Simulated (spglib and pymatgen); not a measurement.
A powder of DyCuPb is hexagonal.

Simulated powder pattern, Mo Kα, λ = 0.71073 Å (kinematic, ideal powder, no thermal factors, no anomalous dispersion; the 18 strongest lines at most, above 1 %, up to 2θ = 45°):

```json
[
 {"2θ (°)": "11.70", "I/Imax (%)": "42"},
 {"2θ (°)": "15.14", "I/Imax (%)": "100"},
 {"2θ (°)": "17.90", "I/Imax (%)": "79"},
 {"2θ (°)": "19.60", "I/Imax (%)": "27"},
 {"2θ (°)": "21.44", "I/Imax (%)": "9.5"},
 {"2θ (°)": "22.23", "I/Imax (%)": "7.7"},
 {"2θ (°)": "23.53", "I/Imax (%)": "31"},
 {"2θ (°)": "26.67", "I/Imax (%)": "12"},
 {"2θ (°)": "28.07", "I/Imax (%)": "9.1"},
 {"2θ (°)": "28.69", "I/Imax (%)": "22"},
 {"2θ (°)": "29.72", "I/Imax (%)": "31"},
 {"2θ (°)": "29.81", "I/Imax (%)": "11"},
 {"2θ (°)": "31.27", "I/Imax (%)": "16"},
 {"2θ (°)": "32.31", "I/Imax (%)": "13"},
 {"2θ (°)": "36.26", "I/Imax (%)": "10.0"},
 {"2θ (°)": "38.70", "I/Imax (%)": "8.9"},
 {"2θ (°)": "39.50", "I/Imax (%)": "12"},
 {"2θ (°)": "39.57", "I/Imax (%)": "8.8"}
]
```

**Question.** Index the lines and give the lattice centring and cell parameters.

**Answer.** Centring P, a = 4.5680 Å, b = 4.5680 Å, c = 7.3720 Å, α = 90.00°, β = 90.00°, γ = 120.00°. Lines: 11.70° (1 0 -1 1), 15.14° (1 0 -1 2), 17.90° (1 1 -2 0), 19.60° (1 0 -1 3), 21.44° (2 0 -2 1), 22.23° (0004), 23.53° (2 0 -2 2), 26.67° (2 0 -2 3), 28.07° (2 1 -3 1), 28.69° (1 1 -2 4), 29.72° (2 1 -3 2), 29.81° (1 0 -1 5), 31.27° (3 0 -3 0), 32.31° (2 1 -3 3), 36.26° (2 2 -4 0), 38.70° (3 0 -3 4), 39.50° (3 1 -4 2), 39.57° (2 1 -3 5). The structure behind the pattern has space group P6₃mc (No. 186); the lines alone need not fix it.

Structure: Materials Project mp-22085, relaxed with DFT. (spglib and pymatgen; tolerance 0.01 Å.)
